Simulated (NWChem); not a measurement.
A series in which one site is exchanged, each optimised at PBE0/def2-SVP with NWChem, gas phase unless a solvent is named. All stand in one matching conformer (torsions within 35°), which need not be the lowest. Some are not confirmed as minima by frequencies. def2 effective core potentials on In; no spin-orbit coupling.

A: C=CB(C)Cl (C₃H₆BCl; site = B)
B: C=[CH][Al]([CH3])[Cl] (C₃H₆AlCl; site = Al)
C: [Cl][In]([CH3])[CH]=C (C$_{3}$H$_{6}$ClIn; site = In)
D: C=[CH][Ga]([CH3])[Cl] (C₃H₆ClGa; site = Ga)

```tsv
quantity	A	B	C	D
dipole (D), PBE0/def2-SVP	1.85	(withheld)	3.61	2.84
orbital gap (eV), PBE0/def2-SVP	6.51	(withheld)	6.01	6.38
static polarisability, CAM-B3LYP/def2-SVPD (bohr³)	66.4	(withheld)	88.6	79.0
```

Task: Fill in the missing entries.

Result: 
- dipole (D), PBE0/def2-SVP, B: 2.21
- orbital gap (eV), PBE0/def2-SVP, B: 6.65
- static polarisability, CAM-B3LYP/def2-SVPD (bohr³), B: 75.8
